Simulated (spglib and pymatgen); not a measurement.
```cif
data_Cd16Ir16Sm64
_chemical_formula_sum 'Sm64 Cd16 Ir16'
_space_group_name_H-M_alt 'F-43m'
_space_group_IT_number 216
_space_group_name_Hall 'F -4 2 3'
_cell_length_a 13.84852
_cell_length_b 13.84852
_cell_length_c 13.84852
_cell_angle_alpha 90.000
_cell_angle_beta 90.000
_cell_angle_gamma 90.000
loop_
_atom_site_label
_atom_site_type_symbol
_atom_site_symmetry_multiplicity
_atom_site_Wyckoff_symbol
_atom_site_fract_x
_atom_site_fract_y
_atom_site_fract_z
_atom_site_occupancy
Sm1 Sm 16 e 0.84839 0.84839 0.84839 1
Sm2 Sm 24 f 0.00000 0.00000 0.30925 1
Sm3 Sm 24 g 0.06108 0.25000 0.25000 1
Cd1 Cd 16 e 0.07949 0.07949 0.07949 1
Ir1 Ir 16 e 0.64143 0.64143 0.64143 1
```

Q: Decompose the zone-centre vibrations into irreducible representations and say which are IR or Raman active.

A: Point group -43m, 24 atoms in the primitive cell, 72 modes. Γ = 5A1 + 5E + 7T1 + 12T2. Acoustic: T2. IR active: 11T2. Raman active: 5A1 + 5E + 11T2. Silent: 7T1. (Labels as in phonopy's character tables, standard setting.)

The structure is the DFT-relaxed one (GGA, GGA+U or r2SCAN) of Materials Project entry mp-1208937. By spglib and pymatgen, symprec 0.01 Å.
